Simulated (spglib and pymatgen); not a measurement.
EuPb in P4/mmm

```cif
data_EuPb
_chemical_formula_sum 'Eu1 Pb1'
_space_group_name_H-M_alt 'P4/mmm'
_space_group_IT_number 123
_space_group_name_Hall '-P 4 2'
_cell_length_a 4.08979
_cell_length_b 4.08979
_cell_length_c 3.85693
_cell_angle_alpha 90.000
_cell_angle_beta 90.000
_cell_angle_gamma 90.000
loop_
_atom_site_label
_atom_site_type_symbol
_atom_site_symmetry_multiplicity
_atom_site_Wyckoff_symbol
_atom_site_fract_x
_atom_site_fract_y
_atom_site_fract_z
_atom_site_occupancy
Eu1 Eu 1 a 0.00000 0.00000 0.00000 1
Pb1 Pb 1 d 0.50000 0.50000 0.50000 1
```

Question: Do the factor-group analysis of the Γ-point phonons.

Answer: Point group 4/mmm, 2 atoms in the primitive cell, 6 modes. Γ = 2A2u + 2Eu. Acoustic: A2u + Eu. IR active: A2u + Eu. Raman active: none. Silent: none. (Labels as in phonopy's character tables, standard setting.)

Question: Can this crystal be polar, piezoelectric or chiral, and how many independent tensor components has it?

Answer: 
- Point group: 4/mmm
- Centre of inversion: yes
- Chiral (Sohncke) group: no
- Spontaneous polarisation: forbidden
- Dielectric tensor: 2 independent; non-zero ε11, ε22, ε33
- Piezoelectric tensor: all zero
- Elastic tensor: 6 independent; non-zero C11, C12, C13, C22, C23, C33, C44, C55, C66

(Cartesian frame: a along x, b in the xy plane; Voigt indices.)

The structure is the DFT-relaxed one (GGA, GGA+U or r2SCAN) of Materials Project entry mp-20394. By spglib and pymatgen, symprec 0.01 Å.
